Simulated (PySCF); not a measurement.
Gas-phase reaction: 4 SiF₃NH₂ + SiH ⇌ 3 NH₃ + 4 SiF₃ + SiN

Energies from PySCF, thermal terms from the rigid-rotor harmonic-oscillator model, ideal gas at 1 bar. † marks an energy on the PBE0/def2-TZVP geometry and frequencies; other levels use their own. Open shells (unrestricted): SiH (multiplicity 2), SiF₃ (multiplicity 2), SiN (multiplicity 2); the rest are closed-shell singlets. Spin-orbit splitting is ignored; it lowers the true energy and changes the entropy of SiH. SiF₃NH₂: computed as isolated molecules; such fragments, hydroxides, amides, oligomers or adducts are transient or little studied in the gas.

ωB97M-V/def2-TZVP† gives ΔH°(298 K) = 1284 kJ.

Problem. What do PBE/def2-TZVP†, PBE0/def2-SVP†, PBE0/def2-TZVP give?

Solution. PBE/def2-TZVP†: 1112 kJ; PBE0/def2-SVP†: 1243 kJ; PBE0/def2-TZVP: 1203 kJ. For scale, ΔH°(298 K) is 1284 kJ at this level, 1277 kJ at ωB97X-V/def2-TZVP†, and runs from 1066 to 1296 kJ over the 13 levels computed.
